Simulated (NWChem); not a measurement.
```csv
,SMILES,formula,geometry optimised at
A,C[SiH2]CN,C2H9NSi,PBE0/def2-SVP
B,C/N=C\[SiH3],C2H7NSi,B3LYP/6-31G* (spherical d)
C,C[C@@H](N)[SiH3],C2H9NSi,PBE0/def2-SVP
D,[SiH3]/N=C\C,C2H7NSi,B3LYP/6-31G* (spherical d)
```

Problem. Rank by dipole moment, lowest first, as NWChem gives it at B3LYP/def2-TZVP. Flexible species stand in one conformer each, which need not be the lowest.

Solution. C (0.28 D), B (1.07 D), A (1.72 D), D (2.19 D)
